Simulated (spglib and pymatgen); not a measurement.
**Ho2Ti2O7: a form to analyse**

```
CELL_PARAMETERS angstrom
      0.00000     5.03294     5.03294
      5.03294     0.00000     5.03294
      5.03294     5.03294     0.00000
ATOMIC_POSITIONS crystal
  Ho 0.62500 0.12500 0.12500
  Ho 0.12500 0.12500 0.62500
  Ho 0.12500 0.62500 0.12500
  Ho 0.12500 0.12500 0.12500
  Ti 0.62500 0.62500 0.12500
  Ti 0.62500 0.12500 0.62500
  Ti 0.62500 0.62500 0.62500
  Ti 0.12500 0.62500 0.62500
  O  0.95589 0.54411 0.54411
  O  0.29411 0.70589 0.29411
  O  0.54411 0.95589 0.95589
  O  0.70589 0.29411 0.70589
  O  0.54411 0.95589 0.54411
  O  0.29411 0.29411 0.70589
  O  0.95589 0.54411 0.95589
  O  0.70589 0.70589 0.29411
  O  0.54411 0.54411 0.95589
  O  0.70589 0.29411 0.29411
  O  0.95589 0.95589 0.54411
  O  0.29411 0.70589 0.70589
  O  0.00000 0.00000 0.00000
  O  0.25000 0.25000 0.25000
```

Problem. Give the reciprocal lattice vectors (with 2π) and the volume of the Brillouin zone.

Solution. rows in 1/Å:
```
-0.6242   0.6242   0.6242
 0.6242  -0.6242   0.6242
 0.6242   0.6242  -0.6242
```

Zone volume 0.9728 Å⁻³.

Problem. Reduce the Γ-centred 6×6×6 Monkhorst–Pack mesh by symmetry and time reversal: how many points are left?

Solution. 16 of 216.

The structure is the DFT-relaxed one (GGA, GGA+U or r2SCAN) of Materials Project entry mp-33948. Analysis: spglib and pymatgen, 0.01 Å.
